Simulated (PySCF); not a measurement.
Gas-phase reaction: 2 AlCl2OH → Al2O + H2O + 4 Cl

Method: PySCF energies plus ideal-gas RRHO corrections (1 bar). S°(298 K) at PBE0/def2-TZVP differs from the NASA 1993 table for Al2O (+6 J/mol/K); whether the harmonic model or the table's entry is off was not settled. † marks an energy on the PBE0/def2-TZVP geometry and frequencies; other levels use their own. MP2 and CCSD(T) freeze the core. 6-31G* has spherical d functions here. Open shells (unrestricted): Cl (multiplicity 2, electronic degeneracy 6); the rest are closed-shell singlets. Spin-orbit splitting is ignored; it lowers the true energy and changes the entropy of Cl. AlCl2OH: computed as isolated molecules; such fragments, hydroxides, amides, oligomers or adducts are transient or little studied in the gas. MP2 isn't extrapolated to the basis-set limit; its ΔH°(298 K) is 1513.5 kJ in def2-SVP and 1603.5 kJ in def2-TZVPP. CCSD(T) isn't extrapolated to the basis-set limit; its ΔH°(298 K) is 1426.8 kJ in def2-SVP and 1505.5 kJ in def2-TZVPP. The harmonic model lacks anharmonicity and excited electronic states, which grow with temperature; levels with a mode under 35 cm⁻¹ are left out. Soft modes under 120 cm⁻¹ make the harmonic entropy rough for Al2O. Warning, large T1 diagnostic: Al2O (CCSD(T)/def2-SVP†).

```json
[
 {"level": "CCSD(T)/def2-SVP†", "ΔE electronic, kJ": "1436", "ΔH°(298 K), kJ": "1427", "ΔS°(298 K), J/K": "474", "ΔG°(1400 K), kJ": "768"},
 {"level": "HF/6-31G*", "ΔE electronic, kJ": "1216", "ΔH°(298 K), kJ": "1207", "ΔS°(298 K), J/K": "476", "ΔG°(1400 K), kJ": "545"},
 {"level": "MP2/def2-SVP†", "ΔE electronic, kJ": "1523", "ΔH°(298 K), kJ": "1514", "ΔS°(298 K), J/K": "474", "ΔG°(1400 K), kJ": "854"},
 {"level": "PBE0/def2-TZVP", "ΔE electronic, kJ": "1557", "ΔH°(298 K), kJ": "1548", "ΔS°(298 K), J/K": "474", "ΔG°(1400 K), kJ": "889"},
 {"level": "LDA/def2-TZVP†", "ΔE electronic, kJ": "1746", "ΔH°(298 K), kJ": "1737", "ΔS°(298 K), J/K": "474", "ΔG°(1400 K), kJ": "1078"},
 {"level": "ωB97X-V/def2-TZVP†", "ΔE electronic, kJ": "1580", "ΔH°(298 K), kJ": "1571", "ΔS°(298 K), J/K": "474", "ΔG°(1400 K), kJ": "912"}
]
```
ΔH° is lowest at HF/6-31G* and highest at LDA/def2-TZVP†. No reference value is set beside these.
